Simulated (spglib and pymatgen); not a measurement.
# EuMg in Pmma

Space group Pmma (No. 51); a = 5.8505 Å, b = 4.1053 Å, c = 5.8533 Å, α = β = γ = 90.00°

```json
[
 {"atom": "Eu", "site": "2e", "symmetry": "mm2", "x": "0.2500", "y": "0.0000", "z": "0.7321"},
 {"atom": "Mg", "site": "2f", "symmetry": "mm2", "x": "0.2500", "y": "0.5000", "z": "0.2261"}
]
```

The cell is strained by -3 % along [111]; perpendicular directions and fractional coordinates are kept.

Problem. Give the symmetry of the changed crystal and its independent sites.

Solution. Triclinic, point group -1 (order 2, from 8), Pearson symbol aP4. Sites in one of the equivalent settings:

Space group P-1 (No. 2); a = 4.081 Å, b = 5.781 Å, c = 5.783 Å, α = 91.39°, β = γ = 90.97°

| atom | site | symmetry | x | y | z |
|---|---|---|---|---|---|
| Eu | 2i | 1 | 0.0000 | 0.2500 | 0.7321 |
| Mg | 2i | 1 | 0.5000 | 0.2500 | 0.2261 |

Coordinates from mp-1184410 of the Materials Project (computed, not measured). By spglib and pymatgen, symprec 0.01 Å.
